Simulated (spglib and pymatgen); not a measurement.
## PtI₂: a form to analyse

```yaml
crystal:
  lattice:
    - [6.80155, 0.00000, 0.00000]
    - [0.00000, 8.91745, 0.00000]
    - [-1.61357, 0.00000, 6.83621]
  atoms:
    - { symbol: Pt, position: [0.77153, 0.37004, 0.50032] }
    - { symbol: Pt, position: [0.22847, 0.62996, 0.49968] }
    - { symbol: Pt, position: [0.22847, 0.87004, 0.99968] }
    - { symbol: Pt, position: [0.77153, 0.12996, 0.00032] }
    - { symbol: I, position: [0.55325, 0.17604, 0.25813] }
    - { symbol: I, position: [0.44675, 0.82396, 0.74187] }
    - { symbol: I, position: [0.44675, 0.67604, 0.24187] }
    - { symbol: I, position: [0.55325, 0.32396, 0.75813] }
    - { symbol: I, position: [0.01721, 0.07567, 0.77423] }
    - { symbol: I, position: [0.98279, 0.92433, 0.22577] }
    - { symbol: I, position: [0.98279, 0.57567, 0.72577] }
    - { symbol: I, position: [0.01721, 0.42433, 0.27423] }
```

**Question.** Give the reciprocal lattice vectors (with 2π) and the volume of the Brillouin zone.

**Answer.** rows in 1/Å:
```
0.9238  0.0000  0.2180
0.0000  0.7046  0.0000
0.0000  0.0000  0.9191
```

Zone volume 0.5982 Å⁻³.

**Question.** How many irreducible k-points remain of a Γ-centred 5×4×5 mesh, with time reversal?

**Answer.** 39 of 100.

Coordinates from mp-28319 of the Materials Project (computed, not measured). Analysis: spglib and pymatgen, 0.01 Å.
